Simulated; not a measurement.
Reaction: C2H2Cl2 (SMILES C=C(Cl)Cl) → C2H2Cl (SMILES [C](Cl)=C, doublet) + Cl (doublet) (the C-Cl bond breaks)
Each species at its own B3LYP-D3(BJ)/def2-TZVP minimum.

Total energies in hartree. UHF or UKS for unpaired electrons; spin-orbit terms are left out. Cores are frozen in correlated methods. No relativity. The restricted determinant of C2H2Cl2 (C=C(Cl)Cl, singlet) is unstable towards broken spin symmetry in at least one set run. The UHF reference of C2H2Cl (C=[C]Cl, doublet) is spin-contaminated (<S^2> up to 0.21 over the pure value in the sets run).

```tsv
species	HF/cc-pV(T+d)Z	CCSD(T)/cc-pV(T+d)Z	HF/cc-pV(Q+d)Z	CCSD(T)/cc-pV(Q+d)Z	CCSD(T)/cc-pV(D+d)Z	CCSDT(Q)/cc-pV(D+d)Z
1: C2H2Cl2 (SMILES C=C(Cl)Cl)	-995.93250	-996.70902	-995.94473	-996.77846	-996.48412	-996.48651
2: C2H2Cl (SMILES C=[C]Cl, doublet)	-536.36027	-536.89388	-536.36887	-536.93855	-536.74620	-536.74887
3: Cl (doublet)	-459.48556	-459.67356	-459.48916	-459.69449	-459.60403	-459.60445
```

### Question
Work out the bond dissociation energy (electronic) in kcal/mol: take Hartree-Fock from cc-pV(Q+d)Z, extrapolate the CCSD(T) correlation energy as X^-3 (X = 3, 4), and add CCSDT(Q) - CCSD(T) in cc-pV(D+d)Z. 1 hartree = 627.51 kcal/mol.

### Answer

Species 1: correlation (64·(-0.83373) - 27·(-0.77652))/37 = -0.87548; step -0.00239; E1 = -995.94473 + (-0.87548) + (-0.00239) = -996.82260
Species 2: correlation (64·(-0.56968) - 27·(-0.53361))/37 = -0.59600; step -0.00267; E2 = -536.36887 + (-0.59600) + (-0.00267) = -536.96754
Species 3: correlation (64·(-0.20533) - 27·(-0.18800))/37 = -0.21798; step -0.00042; E3 = -459.48916 + (-0.21798) + (-0.00042) = -459.70756
-1·E1 +1·E2 +1·E3 = 0.14750 hartree = 92.6 kcal/mol.
